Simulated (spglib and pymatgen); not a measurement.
Space group C2/m (No. 12); a = 18.137 Å, b = 4.920 Å, c = 7.815 Å, α = 90.00°, β = 112.28°, γ = 90.00°

```json
[
 {"atom": "Ba", "site": "4i", "symmetry": "m", "x": "0.1428", "y": "0.0000", "z": "0.5903"},
 {"atom": "Ba", "site": "2a", "symmetry": "2/m", "x": "0.0000", "y": "0.0000", "z": "0.0000"},
 {"atom": "Cd", "site": "4i", "symmetry": "m", "x": "0.3321", "y": "0.0000", "z": "0.0306"},
 {"atom": "Sb", "site": "4i", "symmetry": "m", "x": "0.4969", "y": "0.0000", "z": "0.3155"},
 {"atom": "Sb", "site": "4i", "symmetry": "m", "x": "0.2070", "y": "0.0000", "z": "0.1924"}
]
```

**Question.** How many optical modes are there at Γ, of which symmetry, and which show in IR and Raman spectra?

**Answer.** Point group 2/m, 9 atoms in the primitive cell, 27 modes. Γ = 8Ag + 4Bg + 5Au + 10Bu. Acoustic: Au + 2Bu. IR active: 4Au + 8Bu. Raman active: 8Ag + 4Bg. Silent: none. (Labels as in phonopy's character tables, standard setting.)

**Question.** Can this crystal be polar, piezoelectric or chiral, and how many independent tensor components has it?

**Answer.** 
```
Property                                                                                                    Result
------------------------  ----------------------------------------------------------------------------------------
Point group                                                                                                    2/m
Centre of inversion                                                                                            yes
Chiral (Sohncke) group                                                                                          no
Spontaneous polarisation                                                                                 forbidden
Dielectric tensor                                                       4 independent; non-zero ε11, ε22, ε33, ε13
Piezoelectric tensor                                                                                      all zero
Elastic tensor            13 independent; non-zero C11, C12, C13, C15, C22, C23, C25, C33, C35, C44, C46, C55, C66
```

(Cartesian frame: b along y, a along x; Voigt indices.)

Structure: Materials Project mp-571069, relaxed with DFT. Analysis: spglib and pymatgen, 0.01 Å.
